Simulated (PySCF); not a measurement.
Gas-phase reaction: 2 Si + 5 Cl + SiH3Cl → 3 SiHCl2

Computed with PySCF (xtb for GFN2) and rigid-rotor harmonic-oscillator thermochemistry at 1 bar. † marks an energy on the PBE0/def2-TZVP geometry and frequencies; other levels use their own. CCSD(T) freezes the core. Open shells (unrestricted): Si (multiplicity 3, electronic degeneracy 9), Cl (multiplicity 2, electronic degeneracy 6), SiHCl2 (multiplicity 2); the rest are closed-shell singlets. GFN2 has no spin-polarisation term. Spin-orbit splitting is ignored; it lowers the true energy and changes the entropy of Si, Cl. SiHCl2: computed as isolated molecules; such fragments, hydroxides, amides, oligomers or adducts are transient or little studied in the gas. CCSD(T) isn't extrapolated to the basis-set limit; its ΔH°(298 K) is -1578.0 kJ in def2-SVP and -1735.7 kJ in def2-TZVPP. The harmonic model lacks anharmonicity and excited electronic states, which grow with temperature; levels with a mode under 35 cm⁻¹ are left out.

ΔH° and ΔS° at 298 K: CCSD(T)/def2-SVP† -1578 kJ, -539 J/K; GFN2-xTB -1833 kJ, -529 J/K; M06-2X/def2-TZVP† -1875 kJ, -539 J/K.

### Question
With the heat capacities included, give log10 K (1 bar) at 1200, 1400, 1600, 1800, 2000 K from CCSD(T)/def2-SVP†, GFN2-xTB, M06-2X/def2-TZVP†.

### Answer
| T (K) | CCSD(T)/def2-SVP† | GFN2-xTB | M06-2X/def2-TZVP† |
|---|---|---|---|
| 1200 | 40.1 | 51.8 | 53.0 |
| 1400 | 30.2 | 40.4 | 41.3 |
| 1600 | 22.8 | 31.8 | 32.5 |
| 1800 | 17.1 | 25.1 | 25.7 |
| 2000 | 12.5 | 19.8 | 20.2 |
